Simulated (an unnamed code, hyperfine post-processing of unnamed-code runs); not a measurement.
# Na5LiFe2P2C2O14: working out a paramagnetic 23Na shift

A spin-polarised calculation (DFT, r2SCAN, plane-wave PAW, default files (PAW set soft_2), collinear spin, scalar-relativistic; the unnamed code) with all Fe moments parallel (S = 2 each) puts a spin density ρ↑ − ρ↓ of -0.01125 e/Å³, counted along the moments, at one Na nucleus (3 Fe through links of 77 to 84° (3), 87° (2) and 116° (1)). Take g = 2, spin-only moments and Θ = 0 K (a pure Curie law); γ/2π of 23Na is 11.2688 MHz/T.

**Task.** Find the contact field, the hyperfine constant and the contact shift at 298 K and 400 K, supposing that the crystal is a paramagnet with these local moments at both.

1. A spin density ρ_s carries a moment density μB ρ_s, and the contact field is B_c = (2μ₀/3) μB ρ_s. For 1 e/Å³ that is 7.769 T, so B_c = -0.0874 T.

2. With H = A S·I summed over the ions, A = γB_c/(2πS) = 11.2688 × −0.0874 / 2 = -0.492 MHz.

3. In a field B0 the paramagnet reaches only a fraction of saturation, M/M_sat = g μB (S + 1) B0 / [3 k_B (T − Θ)]. At 298 K this is 4.5081e-03 per tesla, or 1.06 % at 2.35 T.

4. The shift is that fraction of B_c over B0, so B0 drops out: δ = -0.0874 × 4.5081e-03 × 10⁶ = -394 ppm at 298 K.

5. At 400 K it scales by (298 − Θ)/(400 − Θ) = 0.745, to -294 ppm.

6. The sign says that the spin at the nucleus is opposite to the Fe moments, as where spin polarisation outweighs delocalisation. Over this level and the 2 others of the session's ladder with the same moment and an open gap (any hybrids aside), the field runs from -0.0874 to -0.0475 T. Orbital and pseudocontact parts are not included.

Measured cost of this study's runs, whether or not they are used above (unnamed code, Na5LiFe2P2C2O14, 26 atoms), all on 8 threads of Arm Neoverse V1, shared host:

| run | level | k-mesh | cutoff | runs | wall time |
| --- | --- | --- | --- | --- | --- |
| relaxation of atoms and fields at the nuclei | r2SCAN, spin-polarised | 4×3×3 | 500 eV | 1 | 12 min |
| SCF and fields at the nuclei | r2SCAN, spin-polarised | 5×4×3 | 500 eV | 3 | 3.9 to 4.5 min each |
| SCF and fields at the nuclei | PBEsol+U, spin-polarised | 5×4×3 | 420 eV | 1 | 2.7 min |
| SCF and fields at the nuclei | LDA+U, spin-polarised | 5×4×3 | 420 eV | 1 | 2.7 min |
| SCF and fields at the nuclei (altered settings) | r2SCAN, spin-polarised | 5×4×3 | 500 eV | 1 | 4 min |

[Hosts, paths, dates, database ids (printed as entryN), source tags and the programs' standing remarks are cut or masked in the printed files.]
